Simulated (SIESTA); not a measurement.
Band structure of TaF₃ (P1, 4 atoms in the cell).

```xyz
4
Lattice="4.1666 0.0000 0.0000 0.0000 4.1666 0.0000 0.0000 0.0000 4.1666" Properties=species:S:1:pos:R:3 pbc="T T T"
Ta    -0.0094     0.0187     0.0150
F     -0.0201     2.0858    -0.0261
F      2.0827    -0.0152     0.0227
F      0.0301    -0.0059     2.0718
```
Moments meant for the start (each program seeds them in its own way; μB, in the order of the atoms Ta F F F): 1.0 0.0 0.0 0.0.

Method of the run: LDA PW92, numerical atomic orbitals DZP, PseudoDojo LDA standard norm-conserving potentials (rewritten from UPF to PSML) (SIESTA).

Settings: XC.functional = LDA; XC.authors = PW92; potentials = PseudoDojo LDA standard; PAO.BasisSize = DZP; PAO.EnergyShift = 0.01 Ry; MeshCutoff = 400 Ry; kgrid.MonkhorstPack = 4 4 4; OccupationFunction = MP; OccupationMPOrder = 0; ElectronicTemperature = 0.1 eV; Spin = polarized; DM.InitSpin = [1 +1.00, 2 +0.00, 3 +0.00, 4 +0.00]; MaxSCFIterations = 150; SCF.Mixer.Method = Pulay.

The starting cell comes from a database of computed structures (which also holds hypothetical and non-ambient phases and stackings), without a prior relaxation at this level. Its atoms were displaced at random from the sites of space group no. 221. Spin-orbit coupling is off. With one magnetic atom in the cell only a parallel order is possible. Values carry the incompleteness of an atom-centred basis.

Levels in eV from the Fermi level, bands 14 to 19 of the first spin channel:
| point | 14 | 15 | 16 | 17 | 18 | 19 |
|---|---|---|---|---|---|---|
| Γ | -7.40 | -7.39 | -7.39 | -1.17 | -1.15 | -1.13 |
| X | -7.46 | -7.45 | -7.41 | -1.10 | 0.03 | 0.05 |
| M | -7.68 | -7.67 | -6.95 | 0.09 | 0.10 | 0.98 |
| R | -6.95 | -6.95 | -6.95 | 1.03 | 1.03 | 1.05 |

Bands cross the Fermi level along this path, so the cell is metallic at this level.

Higher empty bands are left out: an atom-centred basis made for the valence describes them poorly.

The net moment of the cell came out as 0.89 μB.
